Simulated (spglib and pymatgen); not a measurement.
This cell was written in a non-standard basis with a shifted origin.

```xyz
8
Lattice="-4.8167 -4.8167 0.0000 0.0000 0.0000 4.8167 -4.8167 4.8167 4.8167" Properties=species:S:1:pos:R:3 pbc="T T T"
Pr    -2.2056    -1.6336     3.7966
Pr    -7.0223    -1.6336     3.7966
Tl    -2.2056     0.7748     6.2050
Tl    -4.6140    -1.6336     6.2050
Tl    -4.6140     3.1832     6.2050
Tl    -7.0223     0.7748     6.2050
Tl    -4.6140    -4.0419     3.7966
Tl    -4.6140     0.7748     3.7966
```

Task: What is the symmetry of this crystal? Give space group, standard cell and sites.

Result: Cubic, point group m-3m, Pearson symbol cP4, Cu3Au type structure; the primitive cell holds 4 atoms. Sites, in one of the equivalent choices of origin:

Space group Pm-3m (No. 221); a = 4.8167 Å, b = 4.8167 Å, c = 4.8167 Å, α = 90.00°, β = 90.00°, γ = 90.00°

```tsv
atom	site	symmetry	x	y	z
Pr	1a	m-3m	0.0000	0.0000	0.0000
Tl	3c	4/mm.m	0.0000	0.5000	0.5000
```

Coordinates from mp-2026 of the Materials Project (computed, not measured). Worked out with spglib and pymatgen to 0.01 Å.
